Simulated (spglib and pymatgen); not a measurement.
Total pair distribution g(r) of the ideal crystal, all pairs weighted alike, broadened by a Gaussian of σ = 0.08 Å:

(r (Å), g(r)): (2.1, 0.00); (2.2, 0.01); (2.3, 0.37); (2.4, 2.07); (2.5, 2.68); (2.6, 1.29); (2.7, 0.61); (2.8, 0.42); (2.9, 1.15); (3.0, 1.53); (3.1, 2.12); (3.2, 3.50); (3.3, 2.61); (3.4, 1.33); (3.5, 0.47); (3.6, 0.08); (3.7, 0.10); (3.8, 0.35); (3.9, 0.53); (4.0, 0.43); (4.1, 0.60); (4.2, 1.86); (4.3, 1.89); (4.4, 0.86); (4.5, 0.32); (4.6, 0.22); (4.7, 0.30); (4.8, 0.40); (4.9, 1.10); (5.0, 1.42); (5.1, 1.27); (5.2, 1.11); (5.3, 1.48); (5.4, 1.72); (5.5, 1.08); (5.6, 0.69); (5.7, 1.11); (5.8, 1.26); (5.9, 1.06); (6.0, 1.27)

To which candidate does the pair distribution belong?
A) TbGe2Ir, Immm (No. 71), a = 4.2707 Å, b = 8.8497 Å, c = 16.0750 Å, α = β = γ = 90.00°
B) Tb(GeIr)2, P4/nmm, origin choice 1 (No. 129), a = b = 4.2089 Å, c = 10.0353 Å, α = β = γ = 90.00°
C) TbSnIr, P-62m (No. 189), a = b = 7.4300 Å, c = 3.9870 Å, α = β = 90.00°, γ = 120.00°
D) Tb(GeRu)2, I4/mmm (No. 139), a = b = 4.2380 Å, c = 9.8372 Å, α = β = γ = 90.00°

A, TbGe2Ir, Immm (No. 71), a = 4.2707 Å, b = 8.8497 Å, c = 16.0750 Å, α = β = γ = 90.00°

Other candidates: Tb(GeRu)2, DFT-relaxed, Materials Project mp-21079; Tb(GeIr)2, DFT-relaxed, Materials Project mp-1080531; TbSnIr, DFT-relaxed, Materials Project mp-1205755.

The structure is the DFT-relaxed one (GGA, GGA+U or r2SCAN) of Materials Project entry mp-18667. (spglib and pymatgen; tolerance 0.01 Å.)
